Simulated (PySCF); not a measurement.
Gas-phase reaction: 4 CHCl + 2 C2H6 ⇌ 4 CH2Cl + C4H8 (cyclic)

Method: PySCF energies plus ideal-gas RRHO corrections (1 bar). † marks an energy on the PBE0/def2-TZVP geometry and frequencies. MP2 and CCSD(T) freeze the core. Open shells (unrestricted): CH2Cl (multiplicity 2); the rest are closed-shell singlets. B3LYP is the form with VWN-RPA correlation. CH2Cl: computed as isolated molecules; such fragments, hydroxides, amides, oligomers or adducts are transient or little studied in the gas. MP2 isn't extrapolated to the basis-set limit; its ΔH°(298 K) is -736.7 kJ in def2-SVP and -694.0 kJ in def2-TZVPP. CCSD(T) isn't extrapolated to the basis-set limit. The harmonic model lacks anharmonicity and excited electronic states, which grow with temperature; levels with a mode under 35 cm⁻¹ are left out. Internal rotation in C2H6 is treated as a harmonic vibration of one conformer, which makes the entropy rough. Warning, large T1 diagnostic: CHCl (CCSD(T)/def2-SVP†).

```csv
level,"ΔE electronic, kJ","ΔH°(298 K), kJ","ΔS°(298 K), J/K","ΔG°(2500 K), kJ"
B3LYP/def2-TZVP†,-649,-634,-146,-310
BLYP/def2-TZVP†,-599,-583,-146,-259
CCSD(T)/def2-SVP†,-666,-650,-146,-326
M06-2X/def2-TZVP†,-667,-652,-146,-328
MP2/def2-SVP†,-752,-737,-146,-413
MP2/def2-TZVPP†,-709,-694,-146,-370
PBE/def2-TZVP†,-692,-676,-146,-352
PBE0/def2-QZVP†,-743,-728,-146,-404
```
ΔH° is lowest at MP2/def2-SVP† and highest at BLYP/def2-TZVP†. No reference value is set beside these.
